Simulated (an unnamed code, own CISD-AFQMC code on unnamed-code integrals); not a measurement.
HFGeO, SMILES `[OH][Ge][F]` (lower singlet; H–O–Ge–F torsion 0°) (charge 0, multiplicity 1). This singlet lies 3.28 eV below the relaxed triplet at the level frozen-core CCSD(T)/cc-pVTZ // B3LYP-D3(BJ)/def2-TZVP (unnamed code).

Cartesian coordinates (Å):
```xyz
4

O     -1.0300     0.3117     0.0102
Ge     0.6341     0.9542    -0.0014
F      1.4811    -0.6124    -0.0156
H     -1.0853    -0.6535     0.0069
```
Charge 0, multiplicity 1.

Frozen-core correlation energies in cc-pVDZ at a geometry from B3LYP-D3(BJ)/def2-TZVP, on an HF energy of -2250.28599 Ha (<S^2> = 0.00). Wave-function levels are from the unnamed code, the walk from an own CISD-AFQMC code on the unnamed code integrals (time step 0.005/Ha, trial state from CCSD amplitudes, largest double 0.08).

```tsv
level	correlation energy (mHa)
MP2	-472.9
CCSD	-485.7
CCSD(T)	-497.4
CCSDT(Q)	-499.6
```

What correlation energy does phaseless AFQMC give, and where does it lie among these levels?

-499.5 ± 0.4 mHa (one standard error). AFQMC minus each level: MP2 -26.7 mHa, CCSD -13.8 mHa, CCSD(T) -2.1 mHa, CCSDT(Q) +0.0 mHa.
